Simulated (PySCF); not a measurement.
Delta-SCF ions had no search for a lower state. Excitations are Tamm–Dancoff values on a coarser integration grid. The basis has no diffuse functions, so Rydberg states are missing or too high.

Z-matrix (Å, degrees):
```
C
C 1 1.3602
H 2 1.0990 1 122.55
C 1 1.4394 2 125.99 3 0.06
C 4 1.3846 1 127.29 2 -179.59
H 5 1.0918 4 122.09 1 -0.03
C 5 1.4177 6 124.17 4 -179.99
C 7 1.3715 5 112.35 6 -179.99
H 8 1.0894 7 127.96 5 179.97
H 7 1.0906 8 123.37 9 -0.02
C 2 1.4840 3 117.50 1 -179.97
C 11 1.3558 2 121.11 3 -179.99
H 12 1.0920 11 119.82 2 -179.98
H 11 1.0987 12 122.35 13 0.02
S 8 1.7161 9 120.12 7 179.99
Al 12 1.9420 13 137.40 11 -179.97
H 16 1.5868 12 134.96 13 -0.06
```
Charge 0, spin multiplicity 1.

Q: Predict the brightest of the four lowest singlets (TDA), S1–T1 gap (TDA), T1 excitation (TDA), LUMO, HOMO–LUMO gap, dipole moment, vertical electron affinity (Delta-SCF) and total energy from PySCF 2.14.0 with ωB97X-D3(BJ)/def2-TZVP // PBE0-D3(BJ)/def2-SVP.

A: 
```yaml
brightest of the four lowest singlets (TDA): 4.89 eV
S1–T1 gap (TDA): 1.24 eV
T1 excitation (TDA): 1.85 eV
LUMO: -0.47 eV
HOMO–LUMO gap: 7.36 eV
dipole_moment: 0.080 e·Å
vertical electron affinity (Delta-SCF): 0.77 eV
total_energy: -25849.33 eV
```
